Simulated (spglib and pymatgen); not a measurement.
Film: Cs2As2Pd, Cmcm (No. 63), a = 7.0880 Å, b = 15.2438 Å, c = 6.3818 Å, α = β = γ = 90.00°.

Substrate: TiO2, P4₂/mnm (No. 136), a = b = 4.5998 Å, c = 2.9592 Å, α = β = γ = 90.00°; face (100).

### Question
How well do low-index faces of Cs2As2Pd match TiO2 (100)? Give a small common cell within about 3 % in length and 1 % in angle.

### Answer
One answer among several that fit: lattice matching after Zur and McGill, cells up to 250 Å², about 3 % in length and 1 % in angle, strain as put on the film; geometry alone, chemistry at the interface ignored.

| film face | film meshes | substrate meshes | area (Å²) | side 1 (Å) | side 2 (Å) | angle (°) | strain 1 (%) | strain 2 (%) |
|---|---|---|---|---|---|---|---|---|
| (100) | none | – | – | – | – | – | – | – |
| (010) | none | – | – | – | – | – | – | – |
| (001) | 4 | 15 | 204.2 | 13.80 | 14.80 | 90.0 | -2.7 | -2.9 |
| (110) | none | – | – | – | – | – | – | – |

TiO2: Coordinates from mp-2657 of the Materials Project (computed, not measured).

The structure is the DFT-relaxed one (GGA, GGA+U or r2SCAN) of Materials Project entry mp-8857. Worked out with spglib and pymatgen to 0.01 Å.
